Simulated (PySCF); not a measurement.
Al(H)2(iPr) (C3H9Al), SMILES C[CH](C)[AlH2].

Coordinates come from a PBE0-D3(BJ)/def2-SVP optimisation.

Two levels are set side by side: TDA-PBE/def2-SVPD (PySCF) and TDA-M06-2X/def2-SVPD (PySCF). Vertical, same geometry. The lowest singlet is HOMO→LUMO 100 % with PBE and HOMO→LUMO 98 % with the other functional; states are paired by order. Differences are taken from unrounded values.

| quantity | TDA-M06-2X |
|---|---|
| lowest singlet excitation (eV) | 4.42 |
| lowest triplet excitation (TDA) (eV) | 4.07 |
| first bright state (f over 0.05) (eV) | 7.37 |
| its oscillator strength | 0.13 |

What does TDA-PBE give, and how far is it from TDA-M06-2X? (An estimate is asked for; the answer gives what the named calculation found.)


| quantity | TDA-PBE | TDA-PBE minus TDA-M06-2X |
|---|---|---|
| lowest singlet excitation (eV) | 3.91 | -0.51 |
| lowest triplet excitation (TDA) (eV) | 3.62 | -0.45 |
| first bright state (f over 0.05) (eV) | 6.76 | -0.60 |
| its oscillator strength | 0.20 | 0.07 |

Functionals without exact exchange tend to place singlet excitations lower, as here. Differences between two approximate levels are no errors against the true value.

Rough cost on one machine, each run with all the roots and properties that it gave: TDA-M06-2X against TDA-PBE about 8 times.
